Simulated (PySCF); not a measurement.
Gas-phase reaction: GeBr2 + 4 Cl → GeCl2 + 2 BrCl

Energies from PySCF, thermal terms from the rigid-rotor harmonic-oscillator model, ideal gas at 1 bar. † marks an energy on the PBE0/def2-TZVP geometry and frequencies; other levels use their own. MP2 freezes the core. Open shells (unrestricted): Cl (multiplicity 2, electronic degeneracy 6); the rest are closed-shell singlets. Spin-orbit splitting is ignored; it lowers the true energy and changes the entropy of Cl. B3LYP is the form with VWN-RPA correlation. Br, Ge: all electrons, no relativistic terms. MP2 isn't extrapolated to the basis-set limit; its ΔH°(298 K) is -430.5 kJ in def2-SVP and -548.3 kJ in def2-TZVPP. The harmonic model lacks anharmonicity and excited electronic states, which grow with temperature; levels with a mode under 35 cm⁻¹ are left out. Soft modes under 120 cm⁻¹ make the harmonic entropy rough for GeBr2.

```tsv
level	ΔE electronic, kJ	ΔH°(298 K), kJ	ΔS°(298 K), J/K	ΔG°(2000 K), kJ
B3LYP/def2-TZVP†	-527	-526	-217	-69
HF/def2-TZVP†	-225	-225	-217	232
MP2/def2-SVP†	-431	-431	-217	27
MP2/def2-TZVPP†	-548	-548	-217	-91
PBE/def2-SVP	-582	-583	-214	-131
PBE/def2-TZVP†	-607	-607	-217	-150
PBE0/def2-SVP†	-521	-521	-217	-64
r2SCAN/def2-TZVP†	-559	-558	-217	-101
LDA/def2-TZVP†	-749	-749	-217	-292
ωB97M-V/def2-TZVP†	-572	-572	-217	-115
ωB97X-V/def2-TZVP†	-557	-557	-217	-100
```
ΔH° is lowest at LDA/def2-TZVP† and highest at HF/def2-TZVP†. No reference value is set beside these.
